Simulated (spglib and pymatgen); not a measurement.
## TmCuPbSe$_{3}$ in Pnma

Space group Pnma (No. 62); a = 10.5393 Å, b = 4.0481 Å, c = 13.6554 Å, α = 90.00°, β = 90.00°, γ = 90.00°

| atom | site | symmetry | x | y | z |
|---|---|---|---|---|---|
| Tm | 4c | .m. | 0.0069 | 0.2500 | 0.2443 |
| Cu | 4c | .m. | 0.2480 | 0.2500 | 0.7197 |
| Pb | 4c | .m. | 0.2685 | 0.2500 | 0.0047 |
| Se | 4c | .m. | 0.0553 | 0.2500 | 0.6141 |
| Se | 4c | .m. | 0.0701 | 0.7500 | 0.1085 |
| Se | 4c | .m. | 0.2547 | 0.2500 | 0.3283 |

**Question.** Decompose the zone-centre vibrations into irreducible representations and say which are IR or Raman active.

**Answer.** Point group mmm, 24 atoms in the primitive cell, 72 modes. Γ = 12Ag + 6B1g + 12B2g + 6B3g + 6Au + 12B1u + 6B2u + 12B3u. Acoustic: B1u + B2u + B3u. IR active: 11B1u + 5B2u + 11B3u. Raman active: 12Ag + 6B1g + 12B2g + 6B3g. Silent: 6Au. (Labels as in phonopy's character tables, standard setting.)

**Question.** Can this crystal be polar, piezoelectric or chiral, and how many independent tensor components has it?

**Answer.** 
* **Point group**: mmm
* **Centre of inversion**: yes
* **Chiral (Sohncke) group**: no
* **Spontaneous polarisation**: forbidden
* **Dielectric tensor**: 3 independent; non-zero ε11, ε22, ε33
* **Piezoelectric tensor**: all zero
* **Elastic tensor**: 9 independent; non-zero C11, C12, C13, C22, C23, C33, C44, C55, C66

(Cartesian frame: a along x, b in the xy plane; Voigt indices.)

Coordinates from mp-640324 of the Materials Project (computed, not measured). By spglib and pymatgen, symprec 0.01 Å.
